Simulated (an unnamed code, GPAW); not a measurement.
# STM contrast on C/Cd(0001)

Aim: Tersoff-Hamann images of C/Cd(0001) at several biases.

Method: GPAW, PAW setups; slab in vacuum, in the first sound run; inputs show where later runs differ, in GPAW 26.7.0 and the unnamed code.

### Step 1. Starting point

The cell holds 5 atoms: 4 Cd and 1 C. Its edges and angles: a = 2.980 Å, b = 2.980 Å, c = 27.802 Å, α = 90.0°, β = 90.0°, γ = 60.0°. Vacuum lies along c.

As a file:

```cif
data_structure
_symmetry_space_group_name_H-M 'P 1'
_symmetry_Int_Tables_number 1
_cell_length_a 2.9800
_cell_length_b 2.9800
_cell_length_c 27.8015
_cell_angle_alpha 90.000
_cell_angle_beta 90.000
_cell_angle_gamma 60.000
_cell_volume 213.81
loop_
_atom_site_label
_atom_site_type_symbol
_atom_site_fract_x
_atom_site_fract_y
_atom_site_fract_z
_atom_site_occupancy
Cd1 Cd 0.66667 0.66667 0.32372 1
Cd2 Cd 0.00000 0.00000 0.42480 1
Cd3 Cd 0.66667 0.66667 0.52588 1
Cd4 Cd 0.00000 0.00000 0.62696 1
C5 C 0.33333 0.33333 0.67628 1
```

### Step 2. Relaxing the atoms

The atoms are relaxed first, since the surface dipole, and with it the work function, follows the positions of the outer layers. The lowest 2 atoms are held at bulk positions and keep their forces.

The input, run.py:

```python
import json
import numpy as np
from ase import Atoms
from ase.constraints import FixAtoms
from ase.optimize import BFGS
from gpaw import GPAW, PW

slab = Atoms(
    ['Cd', 'Cd', 'Cd', 'Cd', 'C'],
    positions=[
        [2.98000, 1.72050, 9.00000],
        [0.00000, 0.00000, 11.81014],
        [2.98000, 1.72050, 14.62028],
        [0.00000, 0.00000, 17.43042],
        [1.49000, 0.86025, 18.80150]],
    cell=[[2.98, 0.0, 0.0], [1.49, 2.58076, 0.0], [0.0, 0.0, 27.8015]],
    pbc=[True, True, False])

slab.calc = GPAW(mode=PW(500), xc='PBE', kpts={'size': (12, 12, 1), 'gamma': True},
                 occupations={'name': 'fermi-dirac', 'width': 0.1}, nbands='140%',
                 convergence={'density': 0.0001}, maxiter=200,
                 poissonsolver={'dipolelayer': 'xy'},
                 symmetry={'tolerance': 1e-3, 'extra_ids': [1, 1, 0, 0, 0]}, txt='slab.txt')
result = {}
slab.set_constraint(FixAtoms([0, 1]))
path = []
opt = BFGS(slab, maxstep=0.2)
opt.attach(lambda: path.append((slab.get_potential_energy(), slab.positions.tolist(), slab.get_forces().tolist())))
result['relaxed'] = bool(opt.run(fmax=0.05, steps=30))
result['path'] = path
energy = slab.get_potential_energy()
fermi = slab.calc.get_fermi_level()
v = slab.calc.get_electrostatic_potential().mean((0, 1)) - fermi
n = slab.calc.get_pseudo_density().mean((0, 1))
L = slab.cell[2, 2]
z = np.arange(len(v)) * L / len(v)
low, high = slab.positions[:, 2].min(), slab.positions[:, 2].max()
below, above = np.interp([low - 6.8, high + 6.8], z, v)
slopes = [np.interp(x, z, np.gradient(v, z)) for x in (low - 6.8, high + 6.8)]
eps = np.array([[slab.calc.get_eigenvalues(k, s) for k in range(len(slab.calc.get_ibz_k_points()))]
                for s in range(slab.calc.get_number_of_spins())]) - fermi
top, bottom = eps[eps < 0].max(), eps[eps > 0].min()
dipole = slab.get_dipole_moment()[2]
print(f'energy {energy:.4f} eV, Fermi level {fermi:.4f} eV, dipole {dipole:.5f} e A')
print(f'potential 6.8 A off the faces, from the Fermi level: lower {below:.4f} eV, upper {above:.4f} eV')
print(f'slope of the potential there: lower {slopes[0]:.5f}, upper {slopes[1]:.5f} eV/A')
print(f'nearest levels on the mesh: {top:.4f} and {bottom:.4f} eV')
print('magnetic moment', round(slab.get_magnetic_moment(), 3))
result.update(energy=energy, fermi=fermi, dipole=dipole, below=below, above=above, slopes=slopes, edges=[top, bottom],
              z=z.tolist(), v=v.tolist(), n=n.tolist(), positions=slab.positions.tolist(),
              forces=slab.get_forces(apply_constraint=False).tolist(), moments=slab.get_magnetic_moments().tolist())
json.dump(result, open('result.json', 'w'))
```

Run with:

```bash
$ OMP_NUM_THREADS=1 OPENBLAS_NUM_THREADS=1 python run.py
```

What it wrote:

```text
Step          Energy          fmax
BFGS:    0       -7.188500        1.169397
BFGS:    1       -7.222959        1.011474
BFGS:    2       -7.322530        0.141281
BFGS:    3       -7.323605        0.076299
BFGS:    4       -7.323899        0.089377
BFGS:    5       -7.324467        0.093851
BFGS:    6       -7.325167        0.150789
BFGS:    7       -7.326530        0.093877
BFGS:    8       -7.326965        0.048141
energy -7.2985 eV, Fermi level 0.4074 eV, dipole -0.12652 e A
potential 6.8 A off the faces, from the Fermi level: lower 3.7505 eV, upper 6.7157 eV
slope of the potential there: lower 0.00020, upper -0.00000 eV/A
nearest levels on the mesh: -0.0241 and 0.1788 eV
magnetic moment 0.0
```

The job ended after 8.1 min (1 thread of Intel Xeon Platinum 8488C (Sapphire Rapids), shared host; peak memory 0.28 GiB).

Step by step:

| step | energy less that of the first step (eV) | largest force (eV/Å) |
| --- | --- | --- |
| 1 | 0.0000 | 1.1694 |
| 2 | -0.0347 | 1.0115 |
| 3 | -0.1358 | 0.1413 |
| 4 | -0.1369 | 0.0763 |
| 5 | -0.1372 | 0.0894 |
| 6 | -0.1378 | 0.0939 |
| 7 | -0.1381 | 0.1508 |
| 8 | -0.1396 | 0.0939 |
| 9 | -0.1401 | 0.0481 |

The atoms that moved most (Å):

| atom | dx | dy | dz | length |
| --- | --- | --- | --- | --- |
| C5 | 0.000 | 0.000 | 0.159 | 0.159 |
| Cd4 | 0.000 | 0.000 | -0.096 | 0.096 |
| Cd3 | 0.000 | 0.000 | -0.028 | 0.028 |

Final coordinates:

```
Cd C
1.0
     2.98000    0.00000    0.00000
     1.49000    2.58076    0.00000
     0.00000    0.00000   27.80150
Cd C
4 1
Direct
  0.66667 0.66667 0.32372
  0.00000 0.00000 0.42480
  0.66667 0.66667 0.52488
  0.00000 0.00000 0.62351
  0.33333 0.33333 0.68201
```

Numbers from this step:

```
dipole along the normal                    : -0.1265 e·Å
levels nearest the Fermi level on the mesh : -0.02412, 0.1788 eV from the Fermi level
upper work function                        : 6.716 eV
lower work function                        : 3.751 eV
```

The electrostatic potential energy of an electron (without an applied field's), less the Fermi level, planar mean oscillates, so the rows of the table below give means over windows of 1 Å about each position, cut where the curve ends. Its maxima inside the range that stand out by 2 % of the span (Å: eV): 10.4: 1.15, 13.2: 1.02, 15.9: 0.906, 18.3: -2.22, 23.1: 6.72. Its minima: 9.0: -22.3, 11.8: -22.5, 14.6: -22.6, 17.4: -22.2, 18.9: -10.1.

Table of electrostatic potential energy of an electron (without an applied field's), less the Fermi level, planar mean by z; means over each step:

z (Å), electrostatic potential energy of an electron (without an applied field's), less the Fermi level, planar mean (eV) and a bar from the least value:
```
        0        4.3 ###########################
        1        3.8 ##########################
        2        3.8 ##########################
        3        3.8 ##########################
        4        3.8 ##########################
        5        3.7 ##########################
        6        3.7 ##########################
        7        3.3 ##########################
        8       -1.4 ####################
        9      -17.5 
       10       -2.0 ###################
       11       -4.7 ################
       12      -16.7 #
       13       -0.5 #####################
       14       -9.2 ##########
       15      -13.1 #####
       16       -0.1 ######################
       17      -14.4 ####
       18       -8.1 ############
       19       -5.5 ###############
       20        5.2 ############################
       21        6.7 ##############################
       22        6.7 ##############################
       23        6.7 ##############################
       24        6.7 ##############################
       25        6.7 ##############################
       26        6.7 ##############################
       27        6.7 ##############################
```

The pseudo valence density, planar mean oscillates, so the rows of the table below give means over windows of 2.7 Å about each position, cut where the curve ends. Its maxima inside the range that stand out by 2 % of the span (Å: e/Å³): 9.1: 1.49, 11.8: 1.52, 14.7: 1.48, 17.4: 1.51, 18.7: 0.408. Its minima: 10.4: 0.106, 13.1: 0.113, 16.0: 0.118, 18.3: 0.346.

Table of pseudo valence density, planar mean by z; means over each step:

| z (Å) | pseudo valence density, planar mean (e/Å³) |
| --- | --- |
| 4.05 | 2.9e-5 |
| 6.75 | 0.0280 |
| 9.45 | 0.569 |
| 12.15 | 0.573 |
| 14.85 | 0.575 |
| 17.55 | 0.647 |
| 20.25 | 0.112 |
| 22.95 | 4.1e-5 |

The relaxation lowered the energy of the cell by 0.140 eV (energies extrapolated to zero smearing; the optimiser's log prints free energies). The largest force left on a free atom is 0.048 eV/Å.

### Step 3. Plane waves, PBE

With the geometry fixed, the planar mean of the potential gives the vacuum level on each side.

run.py, as its differences from that of step 2:

```diff
@@ -3,4 +3,3 @@
 from ase import Atoms
-from ase.constraints import FixAtoms
-from ase.optimize import BFGS
+from ase.dft.stm import STM
 from gpaw import GPAW, PW
@@ -12,5 +11,5 @@
         [0.00000, 0.00000, 11.81014],
-        [2.98000, 1.72050, 14.62028],
-        [0.00000, 0.00000, 17.43042],
-        [1.49000, 0.86025, 18.80150]],
+        [2.98000, 1.72050, 14.59243],
+        [-0.00000, 0.00000, 17.33461],
+        [1.49000, 0.86025, 18.96097]],
     cell=[[2.98, 0.0, 0.0], [1.49, 2.58076, 0.0], [0.0, 0.0, 27.8015]],
@@ -20,12 +19,6 @@
                  occupations={'name': 'fermi-dirac', 'width': 0.1}, nbands='140%',
-                 convergence={'density': 0.0001}, maxiter=200,
+                 convergence={'density': 1e-05}, maxiter=200,
                  poissonsolver={'dipolelayer': 'xy'},
-                 symmetry={'tolerance': 1e-3, 'extra_ids': [1, 1, 0, 0, 0]}, txt='slab.txt')
+                 symmetry={'tolerance': 1e-3}, txt='slab.txt')
 result = {}
-slab.set_constraint(FixAtoms([0, 1]))
-path = []
-opt = BFGS(slab, maxstep=0.2)
-opt.attach(lambda: path.append((slab.get_potential_energy(), slab.positions.tolist(), slab.get_forces().tolist())))
-result['relaxed'] = bool(opt.run(fmax=0.05, steps=30))
-result['path'] = path
 energy = slab.get_potential_energy()
@@ -51,2 +44,16 @@
               forces=slab.get_forces(apply_constraint=False).tolist(), moments=slab.get_magnetic_moments().tolist())
+
+# Images need the states of the whole zone, up to time reversal
+slab.calc = slab.calc.fixed_density(symmetry={'point_group': False}, txt='states.txt',
+                                    convergence={'bands': 'CBM+2.3'})
+stm = STM(slab)
+result['stm'] = []
+for bias in [-1.5, 2.0]:
+    height = high + 3.0
+    current = stm.get_averaged_current(bias, height)
+    x, y, h = stm.scan(bias, current)
+    i, f = divmod(height / L * stm.ldos.shape[2], 1)
+    I = abs((1 - f) * stm.ldos[:, :, int(i)] + f * stm.ldos[:, :, int(i) + 1])
+    print(f'bias {bias} V: mean current at 3.0 A {current:.4e}, corrugation {np.ptp(h):.4f} A')
+    result['stm'].append(dict(bias=bias, current=current, h=(h - high).tolist(), I=I.tolist()))
 json.dump(result, open('result.json', 'w'))
```

What it wrote:

```text
energy -7.2985 eV, Fermi level 0.4074 eV, dipole -0.12637 e A
potential 6.8 A off the faces, from the Fermi level: lower 3.7509 eV, upper 6.7152 eV
slope of the potential there: lower 0.00019, upper 0.00001 eV/A
nearest levels on the mesh: -0.0241 and 0.1788 eV
magnetic moment 0.0
bias -1.5 V: mean current at 3.0 A 3.5519e-05, corrugation 0.2172 A
bias 2.0 V: mean current at 3.0 A 5.8765e-05, corrugation 0.1711 A
```

It took 2.8 min on 1 thread; peak memory 0.66 GiB.

This step gave:

```yaml
dipole_along_the_normal: -0.1264 e·Å
upper_work_function: 6.715 eV
corrugation_minus_1p5: 0.2172 Å
corrugation_2: 0.1711 Å
```

The electrostatic potential energy of an electron (without an applied field's), less the Fermi level, planar mean oscillates, so the rows of the table below give means over windows of 1 Å about each position, cut where the curve ends. Its maxima inside the range that stand out by 2 % of the span (Å: eV): 10.4: 1.15, 13.2: 1.02, 15.9: 0.906, 18.3: -2.22, 23.2: 6.72. Its minima: 9.0: -22.3, 11.8: -22.5, 14.6: -22.6, 17.4: -22.2, 18.9: -10.1.

Electrostatic potential energy of an electron (without an applied field's), less the Fermi level, planar mean against z; means over each step:

| z (Å) | electrostatic potential energy of an electron (without an applied field's), less the Fermi level, planar mean (eV) |
| --- | --- |
| 0 | 4.31 |
| 1 | 3.75 |
| 2 | 3.75 |
| 3 | 3.75 |
| 4 | 3.75 |
| 5 | 3.75 |
| 6 | 3.72 |
| 7 | 3.35 |
| 8 | -1.35 |
| 9 | -17.5 |
| 10 | -1.96 |
| 11 | -4.70 |
| 12 | -16.7 |
| 13 | -0.468 |
| 14 | -9.19 |
| 15 | -13.1 |
| 16 | -0.0983 |
| 17 | -14.4 |
| 18 | -8.10 |
| 19 | -5.54 |
| 20 | 5.18 |
| 21 | 6.65 |
| 22 | 6.71 |
| 23 | 6.72 |
| 24 | 6.72 |
| 25 | 6.72 |
| 26 | 6.72 |
| 27 | 6.69 |

The pseudo valence density, planar mean oscillates, so the rows of the table below give means over windows of 2.7 Å about each position, cut where the curve ends. Its maxima inside the range that stand out by 2 % of the span (Å: e/Å³): 9.1: 1.49, 11.8: 1.52, 14.7: 1.48, 17.4: 1.51, 18.7: 0.408. Its minima: 10.4: 0.106, 13.1: 0.113, 16.0: 0.118, 18.3: 0.346.

Table of pseudo valence density, planar mean by z; means over each step:

| z (Å) | pseudo valence density, planar mean (e/Å³) |
| --- | --- |
| 4.05 | 2.9e-5 |
| 6.75 | 0.0280 |
| 9.45 | 0.569 |
| 12.15 | 0.573 |
| 14.85 | 0.575 |
| 17.55 | 0.647 |
| 20.25 | 0.112 |
| 22.95 | 4.1e-5 |

Tip height over the top atom over a1 and a2. Sample bias -1.5 V, constant current at the mean current 3.0 Å over the top atom.

Ten even steps from '0' (2.89 Å) to '9' (3.11 Å):
```
0011234444443211
1111223333333221
2222222222222222
3343333222222233
4555544322112234
5566655432212234
5677776543222234
6678887664322234
5688998865432234
5678999876543234
4578999987543223
3567899987653222
2356788887653211
1245677877654211
0123556666553210
0012345565543210
```
Columns: a1 from 0 to 0.938; rows upwards: a2 from 0 to 0.938.

Local density of states summed over the bias window over a1 and a2. Sample bias -1.5 V, constant height 3.0 Å over the top atom.

Values in units of 1e-5 arbitrary, 16 rows by 16 columns:
```
2.7 2.7 2.7 2.9 3.0 3.2 3.3 3.5 3.6 3.6 3.5 3.3 3.2 3.0 2.9 2.7
2.8 2.8 2.8 2.9 2.9 3.0 3.1 3.2 3.3 3.3 3.3 3.2 3.1 3.0 2.9 2.9
3.0 3.0 3.0 3.0 3.0 3.0 3.0 3.0 3.1 3.1 3.1 3.1 3.0 3.0 3.0 3.0
3.3 3.3 3.3 3.3 3.3 3.2 3.1 3.0 3.0 3.0 2.9 3.0 3.0 3.0 3.1 3.2
3.5 3.6 3.7 3.7 3.6 3.5 3.3 3.2 3.1 3.0 2.9 2.9 3.0 3.1 3.2 3.3
3.7 3.9 4.0 4.0 4.0 3.9 3.7 3.5 3.3 3.1 2.9 2.9 2.9 3.1 3.3 3.5
3.8 4.1 4.2 4.4 4.4 4.2 4.1 3.8 3.6 3.3 3.1 3.0 3.0 3.1 3.3 3.6
3.9 4.2 4.4 4.6 4.7 4.6 4.4 4.2 3.9 3.6 3.3 3.1 3.0 3.1 3.3 3.6
3.8 4.2 4.5 4.8 4.9 4.9 4.8 4.5 4.2 3.8 3.5 3.2 3.0 3.0 3.2 3.5
3.7 4.1 4.4 4.8 5.0 5.1 5.0 4.8 4.4 4.1 3.7 3.3 3.1 3.0 3.1 3.3
3.5 3.9 4.2 4.6 4.9 5.1 5.1 4.9 4.6 4.2 3.9 3.5 3.2 3.0 3.0 3.2
3.3 3.6 4.0 4.4 4.7 4.9 5.0 4.9 4.7 4.4 4.0 3.6 3.3 3.0 2.9 3.0
3.0 3.3 3.7 4.0 4.4 4.6 4.8 4.8 4.6 4.4 4.0 3.7 3.3 3.0 2.9 2.9
2.8 3.0 3.3 3.7 4.0 4.2 4.4 4.5 4.4 4.2 4.0 3.7 3.3 3.0 2.8 2.7
2.7 2.8 3.0 3.3 3.6 3.9 4.1 4.2 4.2 4.1 3.9 3.6 3.3 3.0 2.8 2.7
2.6 2.7 2.8 3.0 3.3 3.5 3.7 3.8 3.9 3.8 3.7 3.5 3.3 3.0 2.8 2.7
```
Columns: a1 from 0 to 0.938; rows upwards: a2 from 0 to 0.938.

Tip height over the top atom over a1 and a2. Sample bias 2 V, constant current at the mean current 3.0 Å over the top atom.

Ten even steps from '_' (2.92 Å) to '@' (3.10 Å):
```
____....::::----====----::::....
..........::::::::::::::::::....
::::::::::::................::::
----==----::::....______....::::
====++++====--::..________..::--
==++******++==--::..______..::--
++**########**++==::..____..::==
++**##%%%%%%##**++==::......::==
++**##%%@@@@%%##**++--::....::--
==**##%%@@@@@@%%##**==--::..::--
==++##%%@@@@@@@@%%##++==::::::::
--==**##%%@@@@@@%%##**==--::..::
::--++**##%%%%%%%%##**++--::....
..::==++**##########**++==::....
__..::--==++********++==--::..__
____..::--====++++++====--::..__
```
Columns: a1 from 0 to 0.938; rows upwards: a2 from 0 to 0.938.

Local density of states summed over the bias window over a1 and a2. Sample bias 2 V, constant height 3.0 Å over the top atom.

Ten even steps from '_' (4.80 × 1e-5 arbitrary) to '@' (7.75 × 1e-5 arbitrary):
```
______....::::--------::::....__
..__............::::::..........
..................____..........
::------::::....__________....::
--========--::....________....::
==++++++++++==--::__________::--
==++**####**++==--::________::--
==**##%%%%%%##**==--::..__..::--
==**##%%@@@@%%##**==--........--
==++##%%@@@@@@%%##++==::......::
--++**%%@@@@@@@@%%**++--::....::
::==++##%%@@@@@@%%##++==::......
..--==++##%%%%%%%%##++==--......
....--==++**######**++==--....__
____..--==++++****++++==--..____
____....::--==========--::....__
```
Columns: a1 from 0 to 0.938; rows upwards: a2 from 0 to 0.938.

Force by atom:

| atom | x (eV/Å) | y (eV/Å) | z (eV/Å) | size |
| --- | --- | --- | --- | --- |
| Cd1 | 0.0000 | 0.0000 | -0.0962 | 0.0962 |
| Cd2 | 0.0000 | 0.0000 | 0.0075 | 0.0075 |
| Cd3 | 0.0000 | 0.0000 | 0.0203 | 0.0203 |
| Cd4 | 0.0000 | 0.0000 | 0.0476 | 0.0476 |
| C5 | 0.0000 | 0.0000 | 0.0191 | 0.0191 |

The potential is flat to 1.9e-4 eV/Å where it is read, so the vacuum is wide enough.

(Part 1 of 3 ends here.)

[Logs are printed without paths, hosts, clocks, repeated set-up lines and the standing remarks that a program may print on its own settings, such as how far it seeks lower states.]

[Hosts, paths, dates, database ids (printed as entryN), source tags and the programs' standing remarks are cut or masked in the printed files.]
